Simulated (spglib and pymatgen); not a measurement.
```cif
data_Cd4Cs4Te12Tm4
_chemical_formula_sum 'Cs4 Tm4 Cd4 Te12'
_space_group_name_H-M_alt 'Cmcm'
_space_group_IT_number 63
_space_group_name_Hall '-C 2c 2'
_cell_length_a 4.51553
_cell_length_b 17.37465
_cell_length_c 11.81866
_cell_angle_alpha 90.000
_cell_angle_beta 90.000
_cell_angle_gamma 90.000
loop_
_atom_site_label
_atom_site_type_symbol
_atom_site_symmetry_multiplicity
_atom_site_Wyckoff_symbol
_atom_site_fract_x
_atom_site_fract_y
_atom_site_fract_z
_atom_site_occupancy
Cs1 Cs 4 c 0.00000 0.24874 0.25000 1
Tm1 Tm 4 a 0.00000 0.00000 0.00000 1
Cd1 Cd 4 c 0.00000 0.53795 0.25000 1
Te1 Te 8 f 0.00000 0.61886 0.04390 1
Te2 Te 4 c 0.00000 0.06459 0.75000 1
```

Q: How many optical modes are there at Γ, of which symmetry, and which show in IR and Raman spectra?

A: Point group mmm, 12 atoms in the primitive cell, 36 modes. Γ = 5Ag + 4B1g + B2g + 5B3g + 2Au + 7B1u + 7B2u + 5B3u. Acoustic: B1u + B2u + B3u. IR active: 6B1u + 6B2u + 4B3u. Raman active: 5Ag + 4B1g + B2g + 5B3g. Silent: 2Au. (Labels as in phonopy's character tables, standard setting.)

Coordinates from mp-12496 of the Materials Project (computed, not measured). By spglib and pymatgen, symprec 0.01 Å.
